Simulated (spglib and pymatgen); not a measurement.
**Nb$_{3}$Co$_{2}$Si: one structure**

```
Nb3Co2Si
1.0
    0.00000     5.59537     5.59537
    5.59537     0.00000     5.59537
    5.59537     5.59537     0.00000
Nb Co Si
12 8 4
Direct
  0.95142   0.95142   0.54858
  0.70142   0.70142   0.29858
  0.54858   0.54858   0.95142
  0.29858   0.29858   0.70142
  0.54858   0.95142   0.95142
  0.29858   0.70142   0.70142
  0.95142   0.54858   0.54858
  0.70142   0.29858   0.29858
  0.95142   0.54858   0.95142
  0.70142   0.29858   0.70142
  0.54858   0.95142   0.54858
  0.29858   0.70142   0.29858
  0.91739   0.24783   0.91739
  0.33261   0.33261   0.33261
  0.24783   0.91739   0.91739
  0.33261   0.33261   0.00217
  0.91739   0.91739   0.24783
  0.00217   0.33261   0.33261
  0.91739   0.91739   0.91739
  0.33261   0.00217   0.33261
  0.12500   0.62500   0.12500
  0.12500   0.12500   0.12500
  0.62500   0.12500   0.12500
  0.12500   0.12500   0.62500
```

Problem. Give the reciprocal lattice vectors (with 2π) and the volume of the Brillouin zone.

Solution. rows in 1/Å:
```
-0.5615   0.5615   0.5615
 0.5615  -0.5615   0.5615
 0.5615   0.5615  -0.5615
```

Zone volume 0.7080 Å⁻³.

Problem. Reduce the Γ-centred 8×8×8 Monkhorst–Pack mesh by symmetry and time reversal: how many points are left?

Solution. 29 of 512.

Coordinates from mp-505627 of the Materials Project (computed, not measured). Analysis: spglib and pymatgen, 0.01 Å.
